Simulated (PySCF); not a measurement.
Gas-phase reaction: Al2O + 2 H ⇌ 2 AlH + O

Method: PySCF energies plus ideal-gas RRHO corrections (1 bar). The comparison is the NASA 1993 polynomial table, which mixes measured and estimated data. After a fit of one offset per element over all species, the range-separated, M06-2X, PBE0/def2-QZVP and CCSD(T)/def2-TZVPP enthalpies, where run, lie to one side of the table for Al2O (-34 kJ/mol), AlH (-36 kJ/mol): a fault of the table's entry, another state or a shared error of the levels is possible; this was not checked at source. S°(298 K) at PBE0/def2-TZVP differs from the NASA 1993 table for Al2O (+6 J/mol/K); whether the harmonic model or the table's entry is off was not settled. † marks an energy on the PBE0/def2-TZVP geometry and frequencies; other levels use their own. MP2 and CCSD(T) freeze the core. 6-31G* has spherical d functions here. Open shells (unrestricted): H (multiplicity 2), O (multiplicity 3, electronic degeneracy 9); the rest are closed-shell singlets. Spin-orbit splitting is ignored; it lowers the true energy and changes the entropy of O. MP2 isn't extrapolated to the basis-set limit; its ΔH°(298 K) is 485.1 kJ in def2-SVP and 512.4 kJ in def2-TZVPP. CCSD(T) isn't extrapolated to the basis-set limit; its ΔH°(298 K) is 409.2 kJ in def2-SVP and 430.0 kJ in def2-TZVPP. The harmonic model lacks anharmonicity and excited electronic states, which grow with temperature; levels with a mode under 35 cm⁻¹ are left out. Soft modes under 120 cm⁻¹ make the harmonic entropy rough for Al2O. The table's entry may be an old estimate for Al2O, AlH (not checked at source).

```tsv
level	ΔH°(298 K), kJ	minus table	ΔG°(600 K), kJ
table	477.2	-	445.9
BLYP/def2-TZVP†	449.3	-27.9	421.4
CCSD(T)/def2-TZVPP†	430.0	-47.2	402.1
HF/6-31G*	283.5	-193.7	255.1
MP2/def2-SVP†	485.1	7.9	457.2
PBE/def2-SVP	487.2	10.0	459.1
PBE/def2-TZVP†	485.9	8.7	458.0
PBE0/def2-QZVP†	454.3	-22.9	426.4
PBE0/def2-TZVP	450.9	-26.3	423.1
r2SCAN/def2-TZVP†	469.6	-7.6	441.7
LDA/def2-TZVP†	561.7	84.5	533.8
ωB97X-V/def2-TZVP†	449.2	-28.0	421.3
```
